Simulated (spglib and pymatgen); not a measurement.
Film: LuVO4, I4₁/amd, origin choice 1 (No. 141), a = b = 6.9744 Å, c = 6.2086 Å, α = β = γ = 90.00°.

Substrate: SrTiO3, Pm-3m (No. 221), a = b = c = 3.9127 Å, α = β = γ = 90.00°; face (001).

### Question
How well do low-index faces of LuVO4 match SrTiO3 (001)? Give a small common cell within about 3 % in length and 1 % in angle.

### Answer
This is not unique; one that fits is lattice matching after Zur and McGill, cells up to 250 Å², about 3 % in length and 1 % in angle, strain as put on the film; geometry alone, chemistry at the interface ignored.

```
film face  film meshes  substrate meshes  area (Å²)  side 1 (Å)  side 2 (Å)  angle (°)  strain 1 (%)  strain 2 (%)
---------  -----------  ----------------  ---------  ----------  ----------  ---------  ------------  ------------
(001)                4                13      199.0       14.11       14.11       90.0          +1.1          +1.1
(100)             none                 –          –           –           –          –             –             –
(110)                6                12      183.7       11.74       16.13       76.0          +0.7          -0.9
(101)             none                 –          –           –           –          –             –             –
```

SrTiO3: Structure: Materials Project mp-5229, relaxed with DFT.

Structure: Materials Project mp-18993, relaxed with DFT. Analysis: spglib and pymatgen, 0.01 Å.
